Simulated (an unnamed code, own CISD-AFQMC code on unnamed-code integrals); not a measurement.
CH2O, SMILES `[CH]O` (excited triplet; H–C–O–H torsion 102°) (charge 0, multiplicity 3). This triplet is an excited state, 0.95 eV above the relaxed singlet at the level composite: frozen-core CCSD(T) with HF/cc-pVQZ and the correlation energy extrapolated as X^-3 from cc-pVTZ and cc-pVQZ, plus phaseless AFQMC minus CCSD(T) in cc-pVTZ // PBE0-D3(BJ)/def2-TZVP (unnamed code).

Cartesian coordinates (Å):
SMILES: O[CH]
```xyz
4

C      0.5525     0.2758    -0.2387
O     -0.6646     0.2921     0.2863
H      1.3879    -0.2998     0.1636
H     -1.2758    -0.2682    -0.2112
```
Charge 0, spin multiplicity 3.

Frozen-core energies in cc-pVDZ from the unnamed code at a geometry from PBE0-D3(BJ)/def2-TZVP; the HF reference has <S^2> = 2.01 and the T1 diagnostic is 0.020.

```csv
level,energy (Ha)
HF,-113.78948
MP2,-114.06618
CCSD,-114.08711
CCSD(T),-114.09377
```

**Question.** Estimate the energies of CCSDT, phaseless AFQMC, CISD trial (own CISD-AFQMC code on the unnamed code integrals; ±0.36 mHa) and CCSDT(Q), and give each level's difference from CCSDT(Q).

**Answer.** 
| level | energy (Ha) | difference from CCSDT(Q) (mHa) |
|---|---|---|
| MP2 | -114.06618 | 28.83 |
| CCSD | -114.08711 | 7.90 |
| CCSD(T) | -114.09377 | 1.24 |
| CCSDT | -114.09437 | 0.64 |
| phaseless AFQMC, CISD trial (own CISD-AFQMC code on the unnamed code integrals; ±0.36 mHa) | -114.09516 | -0.15 |
| CCSDT(Q) | -114.09501 | 0.00 |
